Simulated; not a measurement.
**Convergence test for ZrSi2 (Cmcm, 6 atoms in the cell)**

```
ZrSi2
1.0
    1.82756    -7.37832     0.00000
    1.82756     7.37832     0.00000
    0.00000     0.00000     3.64497
Zr Si
2 4
Direct
  0.89409   0.10591   0.75000
  0.10591   0.89409   0.25000
  0.44854   0.55146   0.25000
  0.55146   0.44854   0.75000
  0.25025   0.74975   0.75000
  0.74975   0.25025   0.25000
```

Computed with PBE, PAW files (plane waves).

The starting cell comes from a database of computed structures (which also holds hypothetical and non-ambient phases and stackings), without a prior relaxation at this level. Its lattice was rescaled by a random factor within 2.5 % of one. In the base run, with a pressure of about 4 GPa the cell is away from its equilibrium volume at this level. The program's pressure includes its estimate of the finite-basis (Pulay) stress.

Held fixed: kpoints.mp_grid.grid = 11 11 11; hamiltonian.xc = pbe; hamiltonian.pseudopotentials = {kind: paw} (the program's default PAW files); scf.occupations.method = cold; scf.occupations.width = 0.05 eV.

ΔF is the free energy per atom less that of the last row (840 eV).

The first pressure column holds the program's estimate of the finite-basis (Pulay) stress, which hides part of the cutoff error; the other is without it.

```tsv
basis.ecutwfc	ΔF (meV/atom)	pressure (GPa)	largest force (eV/Å)	pressure at a fixed set of plane waves (GPa)	plane waves	rough core time (s)
170 eV	1009.3	2.21	0.366	-34.26	491	8
210 eV	251.0	4.50	0.383	-8.54	685	10
250 eV	51.0	4.12	0.281	0.57	883	10
295 eV	6.5	3.88	0.278	3.31	1135	20
335 eV	1.26	3.86	0.285	3.77	1401	20
380 eV	0.51	3.86	0.285	3.85	1649	20
420 eV	0.41	3.86	0.285	3.86	1943	30
485 eV	0.24	3.86	0.285	3.85	2401	30
545 eV	0.12	3.85	0.285	3.85	2835	40
630 eV	0.06	3.85	0.284	3.85	3547	40
735 eV	0.02	3.85	0.284	3.85	4441	60
840 eV	0.00	3.85	0.284	3.85	5427	70
```

Energy within 1 meV/atom of the last row: from basis.ecutwfc = 380 eV on; the one before it is off by 1.3 meV/atom.

Pressure within 0.2 GPa of the last row: from basis.ecutwfc = 295 eV on; the one before it is off by 0.27 GPa. The value it settles on is 3.9 GPa at this level of theory and with the other settings as held.

Keys are those of the program.
